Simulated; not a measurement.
We look at the energy of the reaction as written. Reaction: C (graphite) + 2 Be (hcp) → cell A. A negative value means that the right-hand side lies lower.

Cell A: a sheet of composition Be2C, 3 atoms, hexagonal cell of 2.97 Å (7.7 Å²), symmetry P-3m1, 0.9 Å thick under 16 Å of vacuum, in-plane vectors relaxed; planes from bottom to top: Be | C | Be; a model cell; spin state with PBE: run without spin, k-point mesh 18×18×1.
```xyz
3
Lattice="2.9741 0.0000 0.0000 -1.4870 2.5756 0.0000 0.0000 0.0000 16.6800" Properties=species:S:1:pos:R:3 pbc="T T T"
C      0.0000     0.0000     8.3400
Be     0.0000     1.7171     8.8066
Be     1.4870     0.8585     7.8734
```

Reference: C (graphite, P6₃/mmc), 4 atoms in the cell, k-point mesh 18×18×6 on the run's own vectors. Conventional cell: a = 2.4650 Å, b = 2.4650 Å, c = 6.7419 Å, α = 90.00°, β = 90.00°, γ = 120.00°.

Reference: Be (hcp, P6₃/mmc), 2 atoms in the cell, k-point mesh 30×30×16 on the run's own vectors. Conventional cell: a = b = 2.216 Å, c = 3.496 Å, α = β = 90.00°, γ = 120.00°.

All numbers come from an electronic-structure code, plane waves with PAW, the program's default PAW set, cutoff 420 eV, 500 eV for r2SCAN. The structures are at rest with PBE+D3(BJ); other levels are single points on them. HSE06 runs on coarser k-point meshes, mended by the PBE difference between the two meshes. Some cells are metallic or hold partly filled levels, where a hybrid on a coarse mesh is less sure. Neutral cells; Fermi-Dirac smearing of at most 0.10 eV in the solids, energies taken to zero width. The lattices are those relaxed with PBE+D3(BJ), so at other levels the solids can be strained, which adds to the spread. A dispersion term (D3(BJ), or D4 for r2SCAN) was computed beside these levels and is taken off wherever the name lacks it. Nuclei at rest; no vibrational terms. Cell A has symmetry P-3m1 and got no random move, so less symmetric positions, which may lie lower, weren't tried.

Question: Estimate the value that PBE returns for this input.

Answer: 0.61 eV, for C (graphite) + 2 Be (hcp) → cell A.

Question: What do the other levels give, and how wide is the spread?

Answer: 
| Method | value (eV) | less PBE |
|---|---|---|
| PBE+D3(BJ) | 1.15 | 0.54 |
| r2SCAN | 0.51 | -0.10 |
| r2SCAN+D4 | 0.61 | 0.00 |
| HSE06 | 0.51 | -0.10 |

The levels span 0.64 eV, from r2SCAN (0.51) to PBE+D3(BJ) (1.15).
